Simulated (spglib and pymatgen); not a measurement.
A powder of HoSnIr is hexagonal.

Simulated powder pattern, Cu Kα, λ = 1.54184 Å (kinematic, ideal powder, no thermal factors, no anomalous dispersion; the 18 strongest lines at most, above 1 %, up to 2θ = 90°):

```csv
2θ (°),I/Imax (%)
23.77,13
26.91,10
33.37,84
36.21,100
36.67,33
41.79,53
43.77,38
47.17,26
48.64,8.1
50.76,10
56.46,10
61.18,15
64.82,29
66.02,8.8
67.49,36
77.68,13
80.41,10
85.05,9.2
```

Q: Index the lines and give the lattice centring and cell parameters.

A: Centring P, a = 7.4878 Å, b = 7.4878 Å, c = 3.8539 Å, α = 90.00°, β = 90.00°, γ = 120.00°. Lines: 23.77° (1 1 -2 0), 26.91° (1 0 -1 1), 33.37° (1 1 -2 1), 36.21° (2 0 -2 1), 36.67° (2 1 -3 0), 41.79° (3 0 -3 0), 43.77° (2 1 -3 1), 47.17° (0002), 48.64° (2 2 -4 0), 50.76° (3 1 -4 0), 56.46° (3 1 -4 1), 61.18° (2 1 -3 2), 64.82° (3 0 -3 2), 66.02° (4 1 -5 0), 67.49° (3 2 -5 1), 77.68° (5 0 -5 1), 80.41° (2 0 -2 3), 85.05° (4 1 -5 2). The structure behind the pattern has space group P-62m (No. 189); the lines alone need not fix it.

Coordinates from mp-1079423 of the Materials Project (computed, not measured). By spglib and pymatgen, symprec 0.01 Å.
